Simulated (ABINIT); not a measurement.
# A GW chain in ABINIT: MgTlF3 (Amm2)

How does a plane-wave GW calculation on MgTlF3 (Amm2) run from the first input to the gap?

Main program and level: ABINIT 10.8.3; LDA and many-body steps on it, plane waves.

Most raw output is cut from this account.

## Step 1: Starting point

It takes space group Amm2 (No. 38, orthorhombic). Conventional cell: a = 4.077 Å, b = 5.767 Å, c = 5.763 Å, α = 90.00°, β = 90.00°, γ = 90.00°. Nearest to Mg lie 6 F at 2.03 to 2.04 Å. Nearest to Tl lie 12 F at 2.88 Å. Nearest to F lie 2 Mg at 2.04 Å. Nearest to F lie 2 Mg at 2.03 to 2.04 Å. Farther neighbours and most contacts between anions are not listed.

Structure file:

```cif
data_structure
_symmetry_space_group_name_H-M 'Amm2'
_symmetry_Int_Tables_number 38
_cell_length_a 4.0770
_cell_length_b 5.7666
_cell_length_c 5.7631
_cell_angle_alpha 90.000
_cell_angle_beta 90.000
_cell_angle_gamma 90.000
_cell_volume 135.49
loop_
_atom_site_label
_atom_site_type_symbol
_atom_site_symmetry_multiplicity
_atom_site_Wyckoff_symbol
_atom_site_fract_x
_atom_site_fract_y
_atom_site_fract_z
_atom_site_occupancy
Mg1 Mg 2 a 0.00000 0.00000 0.49922 1
Tl1 Tl 2 b 0.50000 0.00000 0.99775 1
F1 F 2 b 0.50000 0.00000 0.49741 1
F2 F 4 d 0.00000 0.25045 0.74781 1
```

The cell and positions are those that the Materials Project relaxed with its own functionals (PBE, PBE+U or r2SCAN), kept fixed. Spin-orbit coupling is left out unless a step names it.

## Step 2: Ground state

This step: ABINIT 10.8.3; DFT, LDA, plane waves, norm-conserving pseudopotentials.

The ground-state density comes first.

Input file run.abi:

```
acell 3*1.0 Angstrom
rprim 
  4.077044878800 0.000000000000 0.000000000000
  0.000000000000 2.883305162700 2.881543206600
  0.000000000000 -2.883305162700 2.881543206600
ntypat 3
znucl 12 81 9
natom 5
typat 1 2 3 3 3
xred 
  0.000000000000 0.499222060000 0.499222060000
  0.500000000000 0.997749980000 0.997749980000
  0.500000000000 0.497407680000 0.497407680000
  0.000000000000 0.998264970000 0.497364630000
  0.000000000000 0.497364630000 0.998264970000
pp_dirpath "pseudos"
pseudos "Mg.upf, Tl.upf, F.upf"
ecut 38
ngkpt 6 6 6
nshiftk 1
shiftk 0 0 0
kptopt 1
chksymbreak 0
nband 32
occopt 1
tolvrs 1e-10
nstep 60
prtwf 0
optforces 0
optstress 0
indata_prefix "in"
outdata_prefix "out"
tmpdata_prefix "tmp"
```

Launch:

```bash
$ OMP_NUM_THREADS=1 mpirun -n 4 abinit run.abi > log
```

Wall time 2.9 min (4 MPI ranks of Arm Neoverse N1, shared host); peak memory 0.44 GiB.

This step gave:

* total energy: -8839.7755 eV
* gap: 4.043 eV
* k of the valence top: 0.5, 0.5, 0
* k of the conduction bottom: 0, 0.5, 0
* least direct gap: 4.055 eV

The gap is indirect, with the least direct gap 0.012 eV higher.

## Step 3: Bands along the symmetry lines

Levels along a band path, at the cheap level, show where the edges lie and whether the meshes to come will hold them.

Input file run.abi:

```
acell 3*1.0 Angstrom
rprim 
  4.077044878800 0.000000000000 0.000000000000
  0.000000000000 2.883305162700 2.881543206600
  0.000000000000 -2.883305162700 2.881543206600
ntypat 3
znucl 12 81 9
natom 5
typat 1 2 3 3 3
xred 
  0.000000000000 0.499222060000 0.499222060000
  0.500000000000 0.997749980000 0.997749980000
  0.500000000000 0.497407680000 0.497407680000
  0.000000000000 0.998264970000 0.497364630000
  0.000000000000 0.497364630000 0.998264970000
pp_dirpath "pseudos"
pseudos "Mg.upf, Tl.upf, F.upf"
ecut 38
iscf -2
irdden 1
kptopt 0
nkpt 92
kpt 
  0.00000000 0.00000000 0.00000000
  0.00000000 0.06250000 -0.06250000
  0.00000000 0.12500000 -0.12500000
  0.00000000 0.18750000 -0.18750000
  0.00000000 0.25000000 -0.25000000
  0.00000000 0.31250000 -0.31250000
  0.00000000 0.37500000 -0.37500000
  0.00000000 0.43750000 -0.43750000
  0.00000000 0.50000000 -0.50000000
  0.00000000 0.50003818 -0.49996182
  0.00000000 0.50007636 -0.49992364
  0.00000000 0.50011454 -0.49988546
  0.00000000 0.50015272 -0.49984728
  0.00000000 0.50019091 -0.49980909
  0.00000000 0.50022909 -0.49977091
  0.00000000 0.50026727 -0.49973273
  0.00000000 0.50030545 -0.49969455
  0.00000000 0.49969455 0.49969455
  0.00000000 0.43723273 0.43723273
  0.00000000 0.37477091 0.37477091
  0.00000000 0.31230909 0.31230909
  0.00000000 0.24984728 0.24984728
  0.00000000 0.18738546 0.18738546
  0.00000000 0.12492364 0.12492364
  0.00000000 0.06246182 0.06246182
  0.00000000 0.00000000 0.00000000
  0.06250000 0.00000000 0.00000000
  0.12500000 0.00000000 0.00000000
  0.18750000 0.00000000 0.00000000
  0.25000000 0.00000000 0.00000000
  0.31250000 0.00000000 0.00000000
  0.37500000 0.00000000 0.00000000
  0.43750000 0.00000000 0.00000000
  0.50000000 0.00000000 0.00000000
  0.50000000 0.06246182 0.06246182
  0.50000000 0.12492364 0.12492364
  0.50000000 0.18738546 0.18738546
  0.50000000 0.24984728 0.24984728
  0.50000000 0.31230909 0.31230909
  0.50000000 0.37477091 0.37477091
  0.50000000 0.43723273 0.43723273
  0.50000000 0.49969455 0.49969455
  0.50000000 0.50030545 -0.49969455
  0.50000000 0.50026727 -0.49973273
  0.50000000 0.50022909 -0.49977091
  0.50000000 0.50019091 -0.49980909
  0.50000000 0.50015272 -0.49984728
  0.50000000 0.50011454 -0.49988546
  0.50000000 0.50007636 -0.49992364
  0.50000000 0.50003818 -0.49996182
  0.50000000 0.50000000 -0.50000000
  0.43750000 0.50000000 -0.50000000
  0.37500000 0.50000000 -0.50000000
  0.31250000 0.50000000 -0.50000000
  0.25000000 0.50000000 -0.50000000
  0.18750000 0.50000000 -0.50000000
  0.12500000 0.50000000 -0.50000000
  0.06250000 0.50000000 -0.50000000
  0.00000000 0.50000000 -0.50000000
  0.00000000 0.00000000 0.00000000
  0.00000000 0.06250000 0.00000000
  0.00000000 0.12500000 0.00000000
  0.00000000 0.18750000 0.00000000
  0.00000000 0.25000000 0.00000000
  0.00000000 0.31250000 0.00000000
  0.00000000 0.37500000 0.00000000
  0.00000000 0.43750000 0.00000000
  0.00000000 0.50000000 0.00000000
  0.06250000 0.50000000 0.00000000
  0.12500000 0.50000000 0.00000000
  0.18750000 0.50000000 0.00000000
  0.25000000 0.50000000 0.00000000
  0.31250000 0.50000000 0.00000000
  0.37500000 0.50000000 0.00000000
  0.43750000 0.50000000 0.00000000
  0.50000000 0.50000000 0.00000000
  0.50000000 0.43750000 0.00000000
  0.50000000 0.37500000 0.00000000
  0.50000000 0.31250000 0.00000000
  0.50000000 0.25000000 0.00000000
  0.50000000 0.18750000 0.00000000
  0.50000000 0.12500000 0.00000000
  0.50000000 0.06250000 0.00000000
  0.50000000 0.00000000 0.00000000
  0.50000000 0.06250000 -0.06250000
  0.50000000 0.12500000 -0.12500000
  0.50000000 0.18750000 -0.18750000
  0.50000000 0.25000000 -0.25000000
  0.50000000 0.31250000 -0.31250000
  0.50000000 0.37500000 -0.37500000
  0.50000000 0.43750000 -0.43750000
  0.50000000 0.50000000 -0.50000000
istwfk *1
nband 33
nbdbuf 2
tolwfr 1e-08
nstep 40
prtwf 0
prtvol 0
indata_prefix "in"
outdata_prefix "out"
tmpdata_prefix "tmp"
```

Wall time 2 min (4 MPI ranks); peak memory 0.5 GiB.

This step gave:

| Quantity | Value |
| --- | --- |
| gap | 4.043 eV |
| k of the valence top | 0.5, 0.5, 0 |
| k of the conduction bottom | 0, 0.5, 0 |
| least direct gap | 4.055 eV |

The gap is 4.043 eV, as in the run before at this level.

The electronic bands at the labelled points (eV, zero at the top of the highest filled band):

```csv
point,band 23,band 24,band 25,band 26,band 27,band 28,band 29,band 30
Γ,-2.44,-2.34,-2.33,-2.33,8.20,8.67,8.67,8.67
halfway,-2.51,-2.47,-2.17,-0.58,5.79,6.59,8.14,10.20
Y,-2.56,-2.56,-1.81,0.00,5.53,5.54,7.77,9.96
halfway,-2.56,-2.56,-1.81,0.00,5.53,5.54,7.77,9.96
F0,-2.56,-2.56,-1.81,0.00,5.53,5.54,7.77,9.96
jump to Δ0,-2.56,-2.56,-1.81,0.00,5.53,5.54,7.77,9.96
halfway,-2.51,-2.47,-2.17,-0.58,5.79,6.59,8.14,10.20
Γ,-2.44,-2.34,-2.33,-2.33,8.20,8.67,8.67,8.67
halfway,-2.43,-2.30,-2.30,-1.14,5.84,8.36,8.36,9.45
Z,-2.42,-2.22,-2.22,-0.01,4.04,8.07,8.07,10.56
halfway,-2.16,-2.11,-2.03,-0.36,5.37,6.38,7.40,10.63
B0,-1.85,-1.85,-1.85,-1.77,7.01,7.02,7.02,10.27
jump to G0,-1.85,-1.85,-1.85,-1.77,7.01,7.02,7.02,10.27
halfway,-1.85,-1.85,-1.85,-1.77,7.01,7.02,7.02,10.27
T,-1.85,-1.85,-1.85,-1.77,7.01,7.02,7.02,10.27
halfway,-2.09,-2.09,-1.83,-0.81,6.15,6.16,7.32,10.10
Y,-2.56,-2.56,-1.81,0.00,5.53,5.54,7.77,9.96
jump to Γ,-2.44,-2.34,-2.33,-2.33,8.20,8.67,8.67,8.67
halfway,-2.43,-2.30,-2.30,-1.14,5.84,8.36,8.36,9.45
S,-2.42,-2.22,-2.22,-0.01,4.04,8.06,8.07,10.56
halfway,-2.56,-2.38,-2.07,-0.02,4.75,6.56,7.92,10.47
R,-2.56,-2.56,-1.81,0.00,5.53,5.53,7.77,9.96
halfway,-2.56,-2.38,-2.07,-0.02,4.75,6.56,7.92,10.47
Z,-2.42,-2.22,-2.22,-0.01,4.04,8.07,8.07,10.56
halfway,-2.16,-2.10,-2.03,-0.36,5.37,6.38,7.40,10.63
T,-1.85,-1.85,-1.85,-1.77,7.01,7.02,7.02,10.27
```

## Step 4: Empty states on the mesh, 2×2×2 mesh, 76 bands

The sums over transitions need many empty states on a uniform mesh; this step solves for them.

Input file run.abi:

```
acell 3*1.0 Angstrom
rprim 
  4.077044878800 0.000000000000 0.000000000000
  0.000000000000 2.883305162700 2.881543206600
  0.000000000000 -2.883305162700 2.881543206600
ntypat 3
znucl 12 81 9
natom 5
typat 1 2 3 3 3
xred 
  0.000000000000 0.499222060000 0.499222060000
  0.500000000000 0.997749980000 0.997749980000
  0.500000000000 0.497407680000 0.497407680000
  0.000000000000 0.998264970000 0.497364630000
  0.000000000000 0.497364630000 0.998264970000
pp_dirpath "pseudos"
pseudos "Mg.upf, Tl.upf, F.upf"
ecut 38
ngkpt 2 2 2
nshiftk 1
shiftk 0 0 0
kptopt 1
chksymbreak 0
iscf -2
irdden 1
istwfk *1
nband 76
nbdbuf 6
tolwfr 1e-09
nstep 60
prtvol 0
indata_prefix "in"
outdata_prefix "out"
tmpdata_prefix "tmp"
```

Run time: 35 s. Hardware: 4 MPI ranks; peak memory 0.3 GiB.

Numbers from this step:

- gap: 4.043 eV
- k of the valence top: 0.5, 0.5, 0
- k of the conduction bottom: 0, 0.5, 0
- least direct gap: 4.055 eV
- k points computed: 6
- lowest point of the top converged band, above the valence top: 38.71 eV

On this mesh the gap is 4.043 eV.

## Step 5: Screening, 2×2×2 mesh, 70 bands, screening to 106.1 eV

The RPA dielectric matrix is built and inverted for each q.

This step: RPA screening on LDA, plane waves, norm-conserving pseudopotentials.

Edit run.abi of step 4 so:

```diff
@@ -23,10 +23,11 @@
 chksymbreak 0
-iscf -2
-irdden 1
 istwfk *1
-nband 76
-nbdbuf 6
-tolwfr 1e-09
-nstep 60
-prtvol 0
+occopt 1
+irdwfk 1
+optdriver 3
+nband 70
+ecuteps 3.9
+inclvkb 2
+awtr 1
+symchi 1
 indata_prefix "in"
```

Elapsed: 20 s, on 4 MPI ranks; peak memory 0.73 GiB.

Numbers from this step:

```
ε∞ with local fields, on this mesh, along the program's q direction : 3.755
the same without local fields                                       : 4.377
plasma frequency                                                    : 32.53 eV
plane waves in the screening matrix                                 : 171
```

Local fields lower ε∞ by 14 %. On a Γ-centred mesh this coarse the value itself is usually too large, while a short band sum pulls it down.

## Step 6: Self-energy, 2×2×2 mesh, 70 bands, screening to 106.1 eV

The self-energy is evaluated for the states that the input lists, and the levels follow from it, in one-shot runs by the linearised quasiparticle equation.

This step: G0W0 on LDA, plane waves, norm-conserving pseudopotentials.

Edit run.abi of step 5 so:

```diff
@@ -26,8 +26,19 @@
 irdwfk 1
-optdriver 3
+optdriver 4
 nband 70
+gwcalctyp 0
+ecutsigx 38
+symsigma 1
+nkptgw 3
+kptgw 
+  0.5000000000 0.5000000000 0.0000000000
+  0.0000000000 0.5000000000 0.0000000000
+  0.0000000000 0.0000000000 0.0000000000
+bdgw 
+  25 28
+  24 29
+  24 30
 ecuteps 3.9
-inclvkb 2
-awtr 1
-symchi 1
+irdscr 1
+ppmodel 1
 indata_prefix "in"
```

The job ended after 13 s (4 MPI ranks; peak memory 0.71 GiB; 51 s of CPU time).

This step gave:

```yaml
g0w0_gap_on_the_points_computed: 6.343 eV
starting_gap_on_the_mesh: 4.043 eV
k_of_the_valence_top: 0.5, 0.5, 0
k_of_the_conduction_bottom: 0, 0.5, 0
z_at_the_valence_top: 0.83
z_at_the_conduction_bottom: 0.86
least_direct_g0w0_gap_on_the_computed_points: 6.395 eV
```

The gap on the mesh goes from 4.04 eV to 6.34 eV, a correction of +2.30 eV.

Limits: finite bands, cutoff and mesh; no spin-orbit coupling; coarse k mesh. v1 is the top filled band, c1 the lowest empty one. The levels before and after the correction (eV, zero at the valence-band top of each column):

```csv
,conduction bottom,valence top
Kohn-Sham,4.04,0.00
G0W0,6.34,0.00
```

```csv
,level,energy (eV)
Kohn-Sham,(0.5 0.5 0) v2,-1.808
Kohn-Sham,(0.5 0.5 0) v1,0.000
Kohn-Sham,(0.5 0.5 0) c1-c2,5.534
Kohn-Sham,(0 0.5 0) v3-v2,-2.217
Kohn-Sham,(0 0.5 0) v1,-0.012
Kohn-Sham,(0 0.5 0) c1,4.043
Kohn-Sham,(0 0.5 0) c2-c3,8.064
G0W0,(0.5 0.5 0) v2,-2.357
G0W0,(0.5 0.5 0) v1,0.000
G0W0,(0.5 0.5 0) c1-c2,8.000
G0W0,(0 0.5 0) v3-v2,-2.814
G0W0,(0 0.5 0) v1,-0.052
G0W0,(0 0.5 0) c1,6.343
G0W0,(0 0.5 0) c2-c3,10.910
```

## Step 7: Where the time went

Times are wall times on 4 MPI ranks of Arm Neoverse N1, shared host, good to a factor of about two.

```csv
step,time,share,memory (GiB)
ground state,2.9 min,48 %,0.44
bands along the symmetry lines,2 min,33 %,0.5
empty states on the mesh,35 s,10 %,0.3
screening,20 s,6 %,0.73
self-energy,13 s,4 %,0.71
```

## Step 8: Summary of results

- LDA gap: 4.04 eV, indirect (only 12 meV under the direct gap)
- G0W0 gap on the mesh: 6.34 eV
- GW settings: 2×2×2 mesh, 70 bands, screening to 106.1 eV, Godby-Needs plasmon pole
- known limits: not at the basis limit; no spin-orbit coupling; coarse k mesh

What this shows: G0W0 moves the gap on the mesh from 4.04 eV to 6.34 eV (+2.30 eV), with Z of 0.83 and 0.86 at the edges. Local fields lower the RPA ε∞ on this mesh from 4.38 to 3.75; a Γ-centred mesh this coarse tends to raise both, most where the direct gap is narrow, while a short band sum lowers them. Only 3 of the mesh's irreducible points were corrected, so a valley elsewhere could overtake. Bands and cutoff are finite, so the gap is not at the basis limit. The miss can reach some tenths of an eV and take either sign; the mesh is an error of its own. In the G0W0 run levels were corrected at 3 k points alone, so a gap called «on the mesh» is the least over those, and an edge elsewhere would be missed. The 2×2×2 mesh is coarse for this cell, which bears on the long-range parts of exchange and screening. Where an edge is built on 6p states of lead, bismuth or thallium, scalar-relativistic gaps usually stand too wide, by a few tenths to over one eV. The many-body steps are scalar-relativistic: spin-orbit coupling is not in them.

[Paths, hosts, dates, memory and timing lines, banners, echoed tables and standing remarks are left out of the program output.]

[Logs are printed without paths, hosts, clocks, repeated set-up lines and the standing remarks that a program may print on its own settings, such as how far it seeks lower states.]

[Runs of the session that timed out or met a known fault of the program may be left out.]

[Hosts, paths, dates, database ids (printed as entryN), source tags and the programs' standing remarks are cut or masked in the printed files.]

[G0W0 gaps are taken among the corrected bands and points alone; a level outside them can change the order at an edge.]

[Where the unnamed code stands beside ABINIT at settings called matched, ABINIT's density can come from a denser mesh and the files from another edition; pairs whose starting gaps differed by over 0.03 eV were left out, so agreement reads better than it is.]
